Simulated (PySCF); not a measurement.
Gas-phase reaction: GeCl₄ + 6 F ⇌ GeF₂ + 4 ClF

Energies from PySCF, thermal terms from the rigid-rotor harmonic-oscillator model, ideal gas at 1 bar. † marks an energy on the PBE0/def2-TZVP geometry and frequencies; other levels use their own. MP2 and CCSD(T) freeze the core. 6-31G* has spherical d functions here. Open shells (unrestricted): F (multiplicity 2); the rest are closed-shell singlets. Spin-orbit splitting is ignored; it lowers the true energy and changes the entropy of F. Ge: all electrons, no relativistic terms. MP2 isn't extrapolated to the basis-set limit. CCSD(T) isn't extrapolated to the basis-set limit.

| level | ΔH°(298 K), kJ |
|---|---|
| CCSD(T)/def2-TZVPP† | -627 |
| HF/6-31G* | 172 |
| HF/def2-TZVP† | [?] |
| MP2/def2-TZVPP† | -707 |
| PBE/def2-SVP | [?] |
| LDA/def2-TZVP† | [?] |
| ωB97M-V/def2-TZVP† | -724 |
| ωB97X-V/def2-TZVP† | [?] |

Question: Some entries are withheld; supply them.

Answer: 
- HF/def2-TZVP†, ΔH°(298 K), kJ: 147
- PBE/def2-SVP, ΔH°(298 K), kJ: -843
- LDA/def2-TZVP†, ΔH°(298 K), kJ: -1216
- ωB97X-V/def2-TZVP†, ΔH°(298 K), kJ: -702
